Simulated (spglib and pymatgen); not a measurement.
An unreduced description of a crystal follows.

```
CELL_PARAMETERS angstrom
      0.86624     5.16875     5.03345
      6.37434    -6.95873    -1.13674
      2.59966    -3.07905    -6.04675
ATOMIC_POSITIONS crystal
  As 0.96564 0.32214 0.05677
  Ga 0.53530 0.15334 0.65591
  Ga 0.78128 0.37352 0.18975
  Ga 0.03415 0.61983 0.69057
  Te 0.72306 0.05497 0.56652
  Te 0.22742 0.60275 0.51438
  Te 0.45826 0.82832 0.05797
```

Task: Reduce this cell to its standard setting and name the space group.

Result: Monoclinic, point group m, Pearson symbol mS14; the primitive cell holds 7 atoms. Sites, in one of the equivalent choices of origin:

Space group Cm (No. 8); a = 13.9213 Å, b = 4.1721 Å, c = 7.3081 Å, α = 90.00°, β = 98.97°, γ = 90.00°

```json
[
 {"atom": "Ga", "site": "2a", "symmetry": "m", "x": "0.0020", "y": "0.0000", "z": "0.0166"},
 {"atom": "Ga", "site": "2a", "symmetry": "m", "x": "0.2491", "y": "0.5000", "z": "0.2629"},
 {"atom": "Ga", "site": "2a", "symmetry": "m", "x": "0.0031", "y": "0.5000", "z": "0.4831"},
 {"atom": "Te", "site": "2a", "symmetry": "m", "x": "0.1909", "y": "0.5000", "z": "0.5814"},
 {"atom": "Te", "site": "2a", "symmetry": "m", "x": "0.4261", "y": "0.0000", "z": "0.8081"},
 {"atom": "Te", "site": "2a", "symmetry": "m", "x": "0.1953", "y": "0.0000", "z": "0.0337"},
 {"atom": "As", "site": "2a", "symmetry": "m", "x": "0.4335", "y": "0.5000", "z": "0.3143"}
]
```

Coordinates from mp-1224881 of the Materials Project (computed, not measured). By spglib and pymatgen, symprec 0.01 Å.
